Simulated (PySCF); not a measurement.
The same groups moved round the core (quinoline silyl+boryl). All species are isolated molecules in the gas phase. One relaxed conformer stands for each flexible species; it need not be the lowest. Strings in code marks are SMILES.

The numbers are results of PBE-D3(BJ)/def2-TZVP // PBE-D3(BJ)/def2-SVP (PySCF), not measurements. All candidates: neutral, multiplicity 1. Excitations are Tamm–Dancoff values on a coarser integration grid. The basis has no diffuse functions, so Rydberg states are missing or too high.

```yaml
brightest of the four lowest singlets (TDA): 3.90 eV
T1 excitation (TDA): 2.17 eV
S1 excitation (TDA): 2.57 eV
```

Task: Which member has these values?
(A) `Bc1cc([SiH3])cc2ncccc12`
(B) `Bc1cc2ccccc2nc1[SiH3]`
(C) `Bc1cc([SiH3])c2ccccc2n1`
(D) `Bc1cc([SiH3])nc2ccccc12`

Result: C, `Bc1cc([SiH3])c2ccccc2n1`. The others give `Bc1cc([SiH3])nc2ccccc12`: 3.48 eV, 2.12 eV, 2.49 eV; `Bc1cc2ccccc2nc1[SiH3]`: 3.92 eV, 2.40 eV, 2.49 eV; `Bc1cc([SiH3])cc2ncccc12`: 3.85 eV, 2.63 eV, 2.80 eV
